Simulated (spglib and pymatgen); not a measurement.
A powder of Sm(Mo3S4)2 is trigonal.

Simulated powder pattern, Ag Kα, λ = 0.560885 Å (kinematic, ideal powder, no thermal factors, no anomalous dispersion; the 18 strongest lines at most, above 1 %, up to 2θ = 30°):

```json
[
 {"2θ (°)": "4.94", "I/Imax (%)": "84"},
 {"2θ (°)": "6.94", "I/Imax (%)": "66"},
 {"2θ (°)": "7.03", "I/Imax (%)": "54"},
 {"2θ (°)": "8.44", "I/Imax (%)": "21"},
 {"2θ (°)": "8.60", "I/Imax (%)": "26"},
 {"2θ (°)": "10.99", "I/Imax (%)": "21"},
 {"2θ (°)": "11.12", "I/Imax (%)": "72"},
 {"2θ (°)": "12.14", "I/Imax (%)": "62"},
 {"2θ (°)": "14.67", "I/Imax (%)": "59"},
 {"2θ (°)": "14.94", "I/Imax (%)": "85"},
 {"2θ (°)": "15.59", "I/Imax (%)": "67"},
 {"2θ (°)": "15.72", "I/Imax (%)": "36"},
 {"2θ (°)": "16.45", "I/Imax (%)": "100"},
 {"2θ (°)": "17.99", "I/Imax (%)": "22"},
 {"2θ (°)": "18.64", "I/Imax (%)": "21"},
 {"2θ (°)": "21.08", "I/Imax (%)": "36"},
 {"2θ (°)": "22.09", "I/Imax (%)": "25"},
 {"2θ (°)": "24.54", "I/Imax (%)": "27"}
]
```

### Question
What lattice and cell parameters give these lines?

### Answer
Centring R, a = b = 9.1436 Å, c = 11.4334 Å, α = β = 90.00°, γ = 120.00°. Lines: 4.94° (1 0 -1 1), 6.94° (0 1 -1 2), 7.03° (1 1 -2 0), 8.44° (0003), 8.60° (0 2 -2 1), 10.99° (2 -1 -1 3)+(1 1 -2 3), 11.12° (2 1 -3 1)+(3 -1 -2 1), 12.14° (1 2 -3 2)+(3 -2 -1 2), 14.67° (0 1 -1 5), 14.94° (1 3 -4 1)+(4 -3 -1 1), 15.59° (3 -1 -2 4)+(2 1 -3 4), 15.72° (4 -1 -3 2)+(3 1 -4 2), 16.45° (2 2 -4 3)+(4 -2 -2 3), 17.99° (3 2 -5 1)+(5 -2 -3 1), 18.64° (2 3 -5 2)+(5 -3 -2 2), 21.08° (5 -2 -3 4)+(3 2 -5 4), 22.09° (2 2 -4 6)+(4 -2 -2 6), 24.54° (6 0 -6 0). The structure behind the pattern has space group R-3, hexagonal axes (No. 148); the lines alone need not fix it.

The structure is the DFT-relaxed one (GGA, GGA+U or r2SCAN) of Materials Project entry mp-978640. (spglib and pymatgen; tolerance 0.01 Å.)
